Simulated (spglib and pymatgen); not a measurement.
This cell was written in a non-standard basis with a shifted origin.

```cif
data_Co2Nb8Se16
_chemical_formula_sum 'Co2 Nb8 Se16'
_space_group_name_H-M_alt 'P 1'
_space_group_IT_number 1
_cell_length_a 6.99590
_cell_length_b 14.41626
_cell_length_c 12.60500
_cell_angle_alpha 29.031
_cell_angle_beta 90.000
_cell_angle_gamma 75.958
loop_
_space_group_symop_operation_xyz
  'x, y, z'
loop_
_atom_site_label
_atom_site_type_symbol
_atom_site_fract_x
_atom_site_fract_y
_atom_site_fract_z
_atom_site_occupancy
Co1 Co 0.52929 0.62669 0.35362 1
Co2 Co 0.52929 0.62669 0.85362 1
Nb1 Nb 0.54929 0.11669 0.11362 1
Nb2 Nb 0.01929 0.11669 0.11362 1
Nb3 Nb 0.01929 0.64669 0.58362 1
Nb4 Nb 0.50929 0.13669 0.59362 1
Nb5 Nb 0.52929 0.62669 0.10362 1
Nb6 Nb 0.03929 0.60669 0.12362 1
Nb7 Nb 0.52929 0.62669 0.60362 1
Nb8 Nb 0.03929 0.13669 0.59362 1
Se1 Se 0.86489 0.45889 0.90142 1
Se2 Se 0.86263 0.96003 0.40818 1
Se3 Se 0.36149 0.96229 0.13802 1
Se4 Se 0.19596 0.29336 0.57485 1
Se5 Se 0.69709 0.79449 0.80582 1
Se6 Se 0.19369 0.79449 0.06582 1
Se7 Se 0.69709 0.29109 0.30922 1
Se8 Se 0.19369 0.79449 0.80582 1
Se9 Se 0.69709 0.79449 0.06582 1
Se10 Se 0.86489 0.45889 0.64142 1
Se11 Se 0.36149 0.45889 0.90142 1
Se12 Se 0.36149 0.45889 0.64142 1
Se13 Se 0.69709 0.29109 0.56922 1
Se14 Se 0.36149 0.96229 0.39802 1
Se15 Se 0.19596 0.29336 0.29905 1
Se16 Se 0.86263 0.96003 0.13238 1
```

Question: Determine the space group and list the independent atoms.

Answer: Hexagonal, point group 6/mmm, Pearson symbol hP26; the primitive cell holds 26 atoms. Sites, in one of the equivalent choices of origin:

Space group P6₃/mmc (No. 194); a = b = 6.996 Å, c = 12.605 Å, α = β = 90.00°, γ = 120.00°

| atom | site | symmetry | x | y | z |
|---|---|---|---|---|---|
| Nb | 2b | -6m2 | 0.0000 | 0.0000 | 0.2500 |
| Nb | 6h | mm2 | 0.5100 | 0.0200 | 0.2500 |
| Co | 2a | -3m. | 0.0000 | 0.0000 | 0.0000 |
| Se | 4f | 3m. | 0.6667 | 0.3333 | 0.1121 |
| Se | 12k | .m. | 0.1678 | 0.3356 | 0.1200 |

The structure is the DFT-relaxed one (GGA, GGA+U or r2SCAN) of Materials Project entry mp-1193368. Analysis: spglib and pymatgen, 0.01 Å.
